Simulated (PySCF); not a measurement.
Gas-phase reaction: SiH2Br2 + SiH4 → 2 SiH3Br

Computed with PySCF and rigid-rotor harmonic-oscillator thermochemistry at 1 bar. 'Table' is the NASA 1993 thermochemical table (part measured, part estimated). † marks an energy on the PBE0/def2-TZVP geometry and frequencies. All species are closed-shell singlets. Br: all electrons, no relativistic terms. The table's entry may be an old estimate for SiH2Br2, SiH3Br (not checked at source).

LDA/def2-TZVP† gives ΔH°(298 K) = 7.7 kJ.

### Question
What does PBE0/def2-QZVP† give, and where does the table lie?

### Answer
PBE0/def2-QZVP†: 2.5 kJ. Table: -0.4 kJ.
